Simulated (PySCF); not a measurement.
Gas-phase reaction: Cl2 + 4 CH3Cl → 2 CH3CCl3 + 6 H

Computed with PySCF and rigid-rotor harmonic-oscillator thermochemistry at 1 bar. † marks an energy on the PBE0/def2-TZVP geometry and frequencies; other levels use their own. CCSD(T) freezes the core. 6-31G* has spherical d functions here. Open shells (unrestricted): H (multiplicity 2); the rest are closed-shell singlets. B3LYP is the form with VWN-RPA correlation. CCSD(T) isn't extrapolated to the basis-set limit.

B3LYP/def2-TZVP† gives ΔH°(298 K) = 1415 kJ.

Question: What do CCSD(T)/def2-TZVPP†, B3LYP/6-31G*, LDA/def2-TZVP† give?

Answer: CCSD(T)/def2-TZVPP†: 1338 kJ; B3LYP/6-31G*: 1401 kJ; LDA/def2-TZVP†: 1346 kJ. For scale, ΔH°(298 K) is 1415 kJ at this level, 1334 kJ at ωB97M-V/def2-TZVP†, and runs from 1110 to 1548 kJ over the 20 levels computed.
